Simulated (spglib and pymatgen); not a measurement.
B8Ru11 in Pbam

```cif
data_B16Ru22
_chemical_formula_sum 'B16 Ru22'
_space_group_name_H-M_alt 'Pbam'
_space_group_IT_number 55
_space_group_name_Hall '-P 2 2ab'
_cell_length_a 11.67620
_cell_length_b 11.96586
_cell_length_c 2.87569
_cell_angle_alpha 90.000
_cell_angle_beta 90.000
_cell_angle_gamma 90.000
loop_
_atom_site_label
_atom_site_type_symbol
_atom_site_symmetry_multiplicity
_atom_site_Wyckoff_symbol
_atom_site_fract_x
_atom_site_fract_y
_atom_site_fract_z
_atom_site_occupancy
B1 B 4 h 0.14670 0.02080 0.50000 1
B2 B 4 g 0.37810 0.18740 0.00000 1
B3 B 4 h 0.14900 0.31720 0.50000 1
B4 B 4 h 0.29740 0.23290 0.50000 1
Ru1 Ru 2 a 0.00000 0.00000 0.00000 1
Ru2 Ru 4 g 0.28480 0.38440 0.00000 1
Ru3 Ru 4 g 0.04430 0.39720 0.00000 1
Ru4 Ru 4 g 0.16850 0.17130 0.00000 1
Ru5 Ru 4 h 0.46820 0.29960 0.50000 1
Ru6 Ru 4 h 0.33590 0.04710 0.50000 1
```

Question: Decompose the zone-centre vibrations into irreducible representations and say which are IR or Raman active.

Answer: Point group mmm, 38 atoms in the primitive cell, 114 modes. Γ = 18Ag + 18B1g + 9B2g + 9B3g + 10Au + 10B1u + 20B2u + 20B3u. Acoustic: B1u + B2u + B3u. IR active: 9B1u + 19B2u + 19B3u. Raman active: 18Ag + 18B1g + 9B2g + 9B3g. Silent: 10Au. (Labels as in phonopy's character tables, standard setting.)

Structure: Materials Project mp-505535, relaxed with DFT. (spglib and pymatgen; tolerance 0.01 Å.)
